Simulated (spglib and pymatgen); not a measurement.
Total pair distribution g(r) of the ideal crystal, all pairs weighted alike, broadened by a Gaussian of σ = 0.08 Å:

```
r (Å) | g(r)
      2.2 |  0.00
      2.3 |  0.03
      2.4 | ## 0.50
      2.5 | ########## 2.10
      2.6 | ######### 1.86
      2.7 | ## 0.35
      2.8 |  0.02
      2.9 | ## 0.42
      3.0 | ################# 3.61
      3.1 | ############################## 6.47
      3.2 | ########### 2.43
      3.3 | # 0.25
      3.4 | ### 0.58
      3.5 | ###### 1.27
      3.6 | ### 0.59
      3.7 |  0.06
      3.8 |  0.00
      3.9 |  0.00
      4.0 |  0.00
      4.1 |  0.03
      4.2 | ## 0.53
      4.3 | ############ 2.52
      4.4 | ################ 3.52
      4.5 | ####### 1.43
      4.6 | # 0.14
      4.7 |  0.00
      4.8 |  0.00
      4.9 |  0.03
      5.0 | # 0.31
      5.1 | ### 0.60
      5.2 | ## 0.39
      5.3 | ###### 1.25
      5.4 | ########## 2.16
      5.5 | ####### 1.53
      5.6 | ############# 2.81
      5.7 | ########### 2.46
      5.8 | ######### 1.96
      5.9 | ###### 1.37
      6.0 | # 0.30
```

Problem. Pick the candidate that matches the pair distribution.
A) TmAlZn, P6₃/mmc (No. 194), a = b = 4.4118 Å, c = 7.0078 Å, α = β = 90.00°, γ = 120.00°
B) TmZnSn, P6₃/mmc (No. 194), a = b = 4.4215 Å, c = 15.8276 Å, α = β = 90.00°, γ = 120.00°
C) Al2ZnSe4, Fd-3m, origin choice 1 (No. 227), a = b = c = 10.5655 Å, α = β = γ = 90.00°
D) TmZnRh, Pnma (No. 62), a = 6.8183 Å, b = 3.9656 Å, c = 8.0052 Å, α = β = γ = 90.00°

Solution. A, TmAlZn, P6₃/mmc (No. 194), a = b = 4.4118 Å, c = 7.0078 Å, α = β = 90.00°, γ = 120.00°

Other candidates: TmZnRh, DFT-relaxed, Materials Project mp-1207955; TmZnSn, DFT-relaxed, Materials Project mp-1207958; Al2ZnSe4, DFT-relaxed, Materials Project mp-1104860.

Structure: Materials Project mp-1077423, relaxed with DFT. Analysis: spglib and pymatgen, 0.01 Å.
